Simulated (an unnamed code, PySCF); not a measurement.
Reaction (SMILES): C[SiH2]CC(C)=O -> C=C([SiH3])COC
Structures are relaxed separately at B3LYP-D3(BJ)/def2-TZVP in the unnamed code, one conformer each, not searched for the lowest.

Quantity: isomerisation energy (enthalpy at 298 K, with B3LYP-D3(BJ) rigid-rotor harmonic-oscillator terms from PySCF), in kcal/mol. Cores are frozen in the correlated levels unless marked. No spin-orbit coupling. Non-relativistic. CBS marks a two-point X^-3 extrapolation of the correlation energy; Hartree-Fock from the larger set.

| level | program | isomerisation energy (kcal/mol) |
|---|---|---|
| BLYP-D4/def2-TZVPD | unnamed code + dftd4 | 41.1 |
| r2SCAN/def2-TZVPD | unnamed code | ? |
| LC-wPBE-D3(BJ)/def2-TZVPD | unnamed code + dftd3 | ? |
| B2PLYP-D3(BJ)/def2-TZVPD | unnamed code + dftd3 | 42.3 |
| SCS-MP2/aug-cc-pV(T+d)Z | unnamed code | 41.8 |
| CCSD(T)/CBS(cc-pV(T+d)Z,cc-pV(Q+d)Z) | unnamed code | 41.7 |

### Question
Complete the blanks.

### Answer

- r2SCAN/def2-TZVPD, isomerisation energy (kcal/mol): 44.4
- LC-wPBE-D3(BJ)/def2-TZVPD, isomerisation energy (kcal/mol): 45.8
